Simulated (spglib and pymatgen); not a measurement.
Simulated powder pattern, Cu Kα, λ = 1.54184 Å (kinematic, ideal powder, no thermal factors, no anomalous dispersion; the 14 strongest lines at most, above 1 %, up to 2θ = 90°):

```
2θ (°)  I/Imax (%)
------  ----------
24.64           32
29.92           23
34.97          100
38.99           23
39.72           18
50.03           15
50.06           11
50.52           14
56.43           12
56.88           12
69.04           13
73.48          9.4
73.87          9.0
81.58          8.4
```

Question: Pick the candidate that matches the pattern.
(A) TbFeC2, Amm2 (No. 38), a = 3.6442 Å, b = 4.5380 Å, c = 5.9727 Å, α = β = γ = 90.00°
(B) Tb2FeC4, Ibam (No. 72), a = 7.4927 Å, b = 9.7009 Å, c = 5.0500 Å, α = β = γ = 90.00°
(C) Tb2FeCo3, R-3m, hexagonal axes (No. 166), a = b = 5.2126 Å, c = 11.9634 Å, α = β = 90.00°, γ = 120.00°
(D) Tb(FeB)2, I4/mmm (No. 139), a = b = 3.4612 Å, c = 10.0208 Å, α = β = γ = 90.00°

Answer: A, TbFeC2, Amm2 (No. 38), a = 3.6442 Å, b = 4.5380 Å, c = 5.9727 Å, α = β = γ = 90.00°

Other candidates: Tb(FeB)2, DFT-relaxed, Materials Project mp-12075; Tb2FeC4, DFT-relaxed, Materials Project mp-1104152; Tb2FeCo3, DFT-relaxed, Materials Project mp-1217710.

Coordinates from mp-999122 of the Materials Project (computed, not measured). Analysis: spglib and pymatgen, 0.01 Å.
